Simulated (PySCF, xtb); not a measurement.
B(H)(NCO)(OH) (CH2BNO2), SMILES OBN=C=O. One conformer was computed; it need not be the lowest.

Harmonic wavenumbers (cm⁻¹) from GFN2-xTB run with xtb at its own minimum, in rising order: 96, 101, 408, 499, 518, 648, 808, 832, 962, 1084, 1306, 1557, 2521, 2644, 3593.

**Question.** What does PySCF 2.14.0 with B3LYP-D3(BJ)/def2-SVP give at its own minimum? (The exact figures need the calculation; the answer reports its results.)

**Answer.** 79, 106, 434, 600, 623, 668, 846, 901, 1046, 1173, 1370, 1593, 2443, 2640, 3818. Paired by order, the mean absolute difference is 64 cm⁻¹ and the zero-point energies are 25.1 and 26.2 kcal/mol.
